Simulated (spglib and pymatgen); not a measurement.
HoMn₄(CuO₄)₃: cubic, a = 7.4232 Å, b = 7.4232 Å, c = 7.4232 Å, α = 90.00°, β = 90.00°, γ = 90.00°.

Task: Compute d for (3 -2 3) and (1 -1 1) and their interplanar angle.

Result: d(3 -2 3) = 1.583 Å, d(1 -1 1) = 4.286 Å, angle between normals 10.0°; both lie in the zone [1 0 -1].

Task: Compute d for (3 -1 -2) and (3 1 -1) and their interplanar angle.

Result: d(3 -1 -2) = 1.984 Å, d(3 1 -1) = 2.238 Å, angle between normals 36.3°; both lie in the zone [1 -1 2].

Task: Compute d for (-1 0 1) and (3 3 -2) and their interplanar angle.

Result: d(-1 0 1) = 5.249 Å, d(3 3 -2) = 1.583 Å, angle between normals 138.9°; both lie in the zone [-3 1 -3].

The structure is the DFT-relaxed one (GGA, GGA+U or r2SCAN) of Materials Project entry mp-641065. (spglib and pymatgen; tolerance 0.01 Å.)
